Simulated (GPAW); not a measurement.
## Work function of La/Au(110) at several levels

Wanted: work functions and dipole of La/Au(110), with the cost of each level.

Calculated with GPAW 26.7.0; GPAW, PAW setups; slab in vacuum, relaxation, in the first sound run; inputs show where later runs differ.

### Step 1. Set-up

The cell holds 6 atoms: 5 Au and 1 La. Its edges and angles: a = 4.080 Å, b = 2.885 Å, c = 26.738 Å, α = 90.0°, β = 90.0°, γ = 90.0°. Vacuum lies along c.

### Step 2. Relaxation

The atoms are relaxed first, since the surface dipole, and with it the work function, follows the positions of the outer layers. The lowest 3 atoms are held at bulk positions and keep their forces.

File run.py:

```python
import json
import numpy as np
from ase import Atoms
from ase.constraints import FixAtoms
from ase.optimize import BFGS
from gpaw import GPAW, PW

slab = Atoms(
    ['Au', 'Au', 'Au', 'Au', 'Au', 'La'],
    positions=[
        [0.00000, 0.00000, 9.00000],
        [2.04000, 1.44250, 10.44250],
        [0.00000, 0.00000, 11.88500],
        [2.04000, 1.44250, 13.32749],
        [0.00000, 0.00000, 14.76999],
        [2.04000, 0.00000, 17.73802]],
    cell=[[4.08, 0.0, 0.0], [0.0, 2.885, 0.0], [0.0, 0.0, 26.73802]],
    pbc=[True, True, False])

slab.calc = GPAW(mode=PW(400), xc='PBE', kpts={'size': (8, 11, 1), 'gamma': True},
                 occupations={'name': 'fermi-dirac', 'width': 0.1}, nbands='160%',
                 convergence={'density': 1e-05}, maxiter=200,
                 poissonsolver={'dipolelayer': 'xy'},
                 symmetry={'tolerance': 1e-3, 'extra_ids': [1, 1, 1, 0, 0, 0]}, txt='slab.txt')
result = {}
slab.set_constraint(FixAtoms([0, 1, 2]))
path = []
opt = BFGS(slab, maxstep=0.2)
opt.attach(lambda: path.append((slab.get_potential_energy(), slab.positions.tolist(), slab.get_forces().tolist())))
result['relaxed'] = bool(opt.run(fmax=0.03, steps=40))
result['path'] = path
energy = slab.get_potential_energy()
fermi = slab.calc.get_fermi_level()
v = slab.calc.get_electrostatic_potential().mean((0, 1)) - fermi
n = slab.calc.get_pseudo_density().mean((0, 1))
L = slab.cell[2, 2]
z = np.arange(len(v)) * L / len(v)
low, high = slab.positions[:, 2].min(), slab.positions[:, 2].max()
below, above = np.interp([low - 6.8, high + 6.8], z, v)
slopes = [np.interp(x, z, np.gradient(v, z)) for x in (low - 6.8, high + 6.8)]
eps = np.array([[slab.calc.get_eigenvalues(k, s) for k in range(len(slab.calc.get_ibz_k_points()))]
                for s in range(slab.calc.get_number_of_spins())]) - fermi
top, bottom = eps[eps < 0].max(), eps[eps > 0].min()
dipole = slab.get_dipole_moment()[2]
print(f'energy {energy:.4f} eV, Fermi level {fermi:.4f} eV, dipole {dipole:.5f} e A')
print(f'potential 6.8 A off the faces, from the Fermi level: lower {below:.4f} eV, upper {above:.4f} eV')
print(f'slope of the potential there: lower {slopes[0]:.5f}, upper {slopes[1]:.5f} eV/A')
print(f'nearest levels on the mesh: {top:.4f} and {bottom:.4f} eV')
print('magnetic moment', round(slab.get_magnetic_moment(), 3))
result.update(energy=energy, fermi=fermi, dipole=dipole, below=below, above=above, slopes=slopes, edges=[top, bottom],
              z=z.tolist(), v=v.tolist(), n=n.tolist(), positions=slab.positions.tolist(),
              forces=slab.get_forces(apply_constraint=False).tolist(), moments=slab.get_magnetic_moments().tolist())
json.dump(result, open('result.json', 'w'))
```

Command:

```console
OMP_NUM_THREADS=1 OPENBLAS_NUM_THREADS=1 python run.py
```

The program printed:

```text
Step          Energy          fmax
BFGS:    0      -18.504508        1.199160
BFGS:    1      -18.539334        1.144296
BFGS:    2      -18.877712        0.780466
BFGS:    3      -19.039968        0.204427
BFGS:    4      -19.040988        0.179073
BFGS:    5      -19.042278        0.180589
BFGS:    6      -19.057968        0.180701
BFGS:    7      -19.058887        0.198386
BFGS:    8      -19.060675        0.195801
BFGS:    9      -19.063663        0.165402
BFGS:   10      -19.067365        0.134505
BFGS:   11      -19.069596        0.069982
BFGS:   12      -19.070118        0.007855
energy -19.0041 eV, Fermi level 1.3620 eV, dipole 0.12982 e A
potential 6.8 A off the faces, from the Fermi level: lower 4.9905 eV, upper 2.9875 eV
slope of the potential there: lower 0.00002, upper 0.00016 eV/A
nearest levels on the mesh: -0.0014 and 0.0082 eV
magnetic moment 0.0
```

Run time: 55 min. Hardware: 1 thread of Arm Neoverse V1, shared host; peak memory 0.42 GiB.

Relaxation path:

```
step  energy less that of the first step (eV)  largest force (eV/Å)
   1                                   0.0000                1.1992
   2                                  -0.0349                1.1443
   3                                  -0.3737                0.7805
   4                                  -0.5351                0.2044
   5                                  -0.5360                0.1791
   6                                  -0.5373                0.1806
   7                                  -0.5521                0.1807
   8                                  -0.5529                0.1984
   9                                  -0.5547                0.1958
  10                                  -0.5576                0.1654
  11                                  -0.5613                0.1345
  12                                  -0.5635                0.0700
  13                                  -0.5640                0.0079
```

The atoms that moved most (Å):

```
atom     dx     dy      dz  length
 La6  0.000  0.000  -0.529   0.529
 Au5  0.000  0.000   0.254   0.254
 Au4  0.000  0.000   0.146   0.146
```

Final coordinates:

```
Au La
1.0
     4.08000    0.00000    0.00000
     0.00000    2.88500    0.00000
     0.00000    0.00000   26.73802
Au La
5 1
Direct
  0.00000 0.00000 0.33660
  0.50000 0.50000 0.39055
  0.00000 0.00000 0.44450
  0.50000 0.50000 0.50390
  0.00000 0.00000 0.56189
  0.50000 0.00000 0.64362
```

Numbers from this step:

* dipole along the normal: 0.1298 e·Å
* levels nearest the Fermi level on the mesh: -0.001435, 0.008212 eV from the Fermi level
* upper work function: 2.987 eV
* lower work function: 4.991 eV

The electrostatic potential energy of an electron (without an applied field's), less the Fermi level, planar mean oscillates, so the rows of the table below give means over windows of 1 Å about each position, cut where the curve ends. Its maxima inside the range that stand out by 2 % of the span (Å: eV): 3.7: 4.99, 9.7: -5.93, 11.1: -6.31, 12.7: -4.25, 14.2: -4.81, 15.9: -1.66. Its minima: 9.0: -12.7, 10.5: -13.5, 11.9: -13.4, 13.5: -13.3, 15.0: -13.3, 17.2: -29.4.

Table of electrostatic potential energy of an electron (without an applied field's), less the Fermi level, planar mean by z; means over each step:

```
z (Å)  electrostatic potential energy of an electron (without an applied field's), less the Fermi level, planar mean (eV)
    0                                                                                                                4.62
    1                                                                                                                4.99
    2                                                                                                                4.99
    3                                                                                                                4.99
    4                                                                                                                4.99
    5                                                                                                                4.99
    6                                                                                                                4.98
    7                                                                                                                4.78
    8                                                                                                                1.55
    9                                                                                                               -10.0
   10                                                                                                               -9.18
   11                                                                                                               -8.84
   12                                                                                                               -10.6
   13                                                                                                               -7.98
   14                                                                                                               -7.98
   15                                                                                                               -10.7
   16                                                                                                               -3.46
   17                                                                                                               -21.5
   18                                                                                                               -7.91
   19                                                                                                                1.57
   20                                                                                                                2.76
   21                                                                                                                2.95
   22                                                                                                                2.98
   23                                                                                                                2.99
   24                                                                                                                2.99
   25                                                                                                                2.99
   26                                                                                                                3.02
```

The pseudo valence density, planar mean oscillates, so the rows of the table below give means over windows of 1.5 Å about each position, cut where the curve ends. Its maxima inside the range that stand out by 2 % of the span (Å: e/Å³): 9.0: 0.814, 10.5: 0.845, 12.0: 0.813, 13.5: 0.829, 15.0: 0.812, 16.9: 0.508, 17.5: 0.506. Its minima: 9.6: 0.497, 11.1: 0.488, 12.6: 0.419, 14.3: 0.438, 16.0: 0.231, 17.1: 0.449.

Pseudo valence density, planar mean against z; means over each step:

z (Å), pseudo valence density, planar mean (e/Å³) and a bar:
```
     3.75      0.000 
     5.25      0.000 
     6.75      0.006 
     8.25      0.312 ##############
     9.75      0.648 ##############################
    11.25      0.649 ##############################
    12.75      0.580 ###########################
    14.25      0.593 ###########################
    15.75      0.420 ###################
    17.25      0.451 #####################
    18.75      0.074 ###
    20.25      0.003 
    21.75      0.000 
    23.25      0.000
```

The relaxation lowered the energy of the cell by 0.564 eV (energies extrapolated to zero smearing; the optimiser's log prints free energies). The largest force left on a free atom is 0.0079 eV/Å.

### Step 3. Plane waves, PBE

The work function is the vacuum plateau of the electrostatic potential less the Fermi level; a dipole layer lets the two faces have plateaus of their own.

This step: GPAW, PAW setups; slab in vacuum (GPAW 26.7.0).

Changes to run.py since step 2:

```diff
@@ -3,4 +3,2 @@
 from ase import Atoms
-from ase.constraints import FixAtoms
-from ase.optimize import BFGS
 from gpaw import GPAW, PW
@@ -13,5 +11,5 @@
         [0.00000, 0.00000, 11.88500],
-        [2.04000, 1.44250, 13.32749],
-        [0.00000, 0.00000, 14.76999],
-        [2.04000, 0.00000, 17.73802]],
+        [2.04000, 1.44250, 13.47337],
+        [-0.00000, 0.00000, 15.02377],
+        [2.04000, 0.00000, 17.20925]],
     cell=[[4.08, 0.0, 0.0], [0.0, 2.885, 0.0], [0.0, 0.0, 26.73802]],
@@ -23,10 +21,4 @@
                  poissonsolver={'dipolelayer': 'xy'},
-                 symmetry={'tolerance': 1e-3, 'extra_ids': [1, 1, 1, 0, 0, 0]}, txt='slab.txt')
+                 symmetry={'tolerance': 1e-3}, txt='slab.txt')
 result = {}
-slab.set_constraint(FixAtoms([0, 1, 2]))
-path = []
-opt = BFGS(slab, maxstep=0.2)
-opt.attach(lambda: path.append((slab.get_potential_energy(), slab.positions.tolist(), slab.get_forces().tolist())))
-result['relaxed'] = bool(opt.run(fmax=0.03, steps=40))
-result['path'] = path
 energy = slab.get_potential_energy()
```

The program printed:

```text
energy -19.0041 eV, Fermi level 1.3620 eV, dipole 0.12990 e A
potential 6.8 A off the faces, from the Fermi level: lower 4.9904 eV, upper 2.9875 eV
slope of the potential there: lower 0.00001, upper 0.00018 eV/A
nearest levels on the mesh: -0.0014 and 0.0082 eV
magnetic moment 0.0
```

The job ended after 9.1 min (1 thread; peak memory 0.41 GiB).

Numbers from this step:

```yaml
dipole_along_the_normal: 0.1299 e·Å
levels_nearest_the_fermi_level_on_the_mesh: -0.001395, 0.008214 eV from the Fermi level
upper_work_function: 2.988 eV
lower_work_function: 4.990 eV
```

The electrostatic potential energy of an electron (without an applied field's), less the Fermi level, planar mean oscillates, so the rows of the table below give means over windows of 0.5 Å about each position, cut where the curve ends. Its maxima inside the range that stand out by 2 % of the span (Å: eV): 3.74: 4.99, 9.73: -5.93, 11.12: -6.31, 12.73: -4.25, 14.22: -4.81, 15.94: -1.66. Its minima: 8.98: -12.7, 10.48: -13.5, 11.87: -13.4, 13.48: -13.3, 14.97: -13.3, 17.22: -29.4.

Table of electrostatic potential energy of an electron (without an applied field's), less the Fermi level, planar mean by z; means over each step:

```
z (Å)  electrostatic potential energy of an electron (without an applied field's), less the Fermi level, planar mean (eV)
  0.0                                                                                                                4.36
  0.5                                                                                                                4.93
  1.0                                                                                                                4.99
  1.5                                                                                                                4.99
  2.0                                                                                                                4.99
  2.5                                                                                                                4.99
  3.0                                                                                                                4.99
  3.5                                                                                                                4.99
  4.0                                                                                                                4.99
  4.5                                                                                                                4.99
  5.0                                                                                                                4.99
  5.5                                                                                                                4.99
  6.0                                                                                                                4.98
  6.5                                                                                                                4.95
  7.0                                                                                                                4.82
  7.5                                                                                                                4.32
  8.0                                                                                                                2.23
  8.5                                                                                                               -4.83
  9.0                                                                                                               -11.8
  9.5                                                                                                               -7.80
 10.0                                                                                                               -8.62
 10.5                                                                                                               -12.6
 11.0                                                                                                               -7.70
 11.5                                                                                                               -9.48
 12.0                                                                                                               -12.0
 12.5                                                                                                               -5.79
 13.0                                                                                                               -7.41
 13.5                                                                                                               -12.4
 14.0                                                                                                               -7.10
 14.5                                                                                                               -7.12
 15.0                                                                                                               -12.4
 15.5                                                                                                               -6.82
 16.0                                                                                                               -2.11
 16.5                                                                                                               -8.17
 17.0                                                                                                               -24.2
 17.5                                                                                                               -22.0
 18.0                                                                                                               -6.41
 18.5                                                                                                              -0.285
 19.0                                                                                                                1.70
 19.5                                                                                                                2.47
 20.0                                                                                                                2.78
 20.5                                                                                                                2.90
 21.0                                                                                                                2.96
 21.5                                                                                                                2.98
 22.0                                                                                                                2.98
 22.5                                                                                                                2.99
 23.0                                                                                                                2.99
 23.5                                                                                                                2.99
 24.0                                                                                                                2.99
 24.5                                                                                                                2.99
 25.0                                                                                                                2.99
 25.5                                                                                                                2.99
 26.0                                                                                                                2.99
 26.5                                                                                                                3.24
```

The pseudo valence density, planar mean oscillates, so the rows of the table below give means over windows of 1.5 Å about each position, cut where the curve ends. Its maxima inside the range that stand out by 2 % of the span (Å: e/Å³): 9.0: 0.814, 10.5: 0.845, 12.0: 0.813, 13.5: 0.829, 15.0: 0.812, 16.9: 0.508, 17.5: 0.506. Its minima: 9.6: 0.497, 11.1: 0.488, 12.6: 0.419, 14.3: 0.438, 16.0: 0.231, 17.1: 0.449.

Table of pseudo valence density, planar mean by z; means over each step:

```
z (Å)  pseudo valence density, planar mean (e/Å³)
 3.75                                      2.0e-6
 5.25                                      1.0e-4
 6.75                                     0.00639
 8.25                                       0.312
 9.75                                       0.648
11.25                                       0.649
12.75                                       0.580
14.25                                       0.593
15.75                                       0.420
17.25                                       0.451
18.75                                      0.0745
20.25                                     0.00319
21.75                                      2.1e-4
23.25                                      1.2e-5
```

Force by atom:

```
atom  x (eV/Å)  y (eV/Å)  z (eV/Å)   size
 Au1     0.000     0.000    -0.167  0.167
 Au2     0.000     0.000    -0.432  0.432
 Au3     0.000     0.000     0.591  0.591
 Au4     0.000     0.000     0.004  0.004
 Au5     0.000     0.000     0.008  0.008
 La6     0.000     0.000    -0.006  0.006
```

The potential is flat to 1.8e-4 eV/Å where it is read, so the vacuum is wide enough.

(Continued in part 2 of 2.)

[Logs are printed without paths, hosts, clocks, repeated set-up lines and the standing remarks that a program may print on its own settings, such as how far it seeks lower states.]

[Hosts, paths, dates, database ids (printed as entryN), source tags and the programs' standing remarks are cut or masked in the printed files.]
